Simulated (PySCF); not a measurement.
Gas-phase reaction: 4 SiHF + 2 H ⇌ SiF4 + c-Si3H6

Method: PySCF energies plus ideal-gas RRHO corrections (1 bar). † marks an energy on the PBE0/def2-TZVP geometry and frequencies; other levels use their own. MP2 freezes the core. 6-31G* has spherical d functions here. Open shells (unrestricted): H (multiplicity 2); the rest are closed-shell singlets. B3LYP is the form with VWN-RPA correlation. SiHF, c-Si3H6: computed as isolated molecules; such fragments, hydroxides, amides, oligomers or adducts are transient or little studied in the gas. MP2 isn't extrapolated to the basis-set limit.

MP2/def2-TZVPP† gives ΔH°(298 K) = -1181 kJ.

**Question.** What do PBE/def2-TZVP†, B3LYP/def2-TZVP†, B3LYP/6-31G* give?

**Answer.** PBE/def2-TZVP†: -1146 kJ; B3LYP/def2-TZVP†: -1104 kJ; B3LYP/6-31G*: -1123 kJ. For scale, ΔH°(298 K) is -1181 kJ at this level, -1121 kJ at ωB97M-V/def2-TZVP†, and runs from -1300 to -919 kJ over the 20 levels computed.
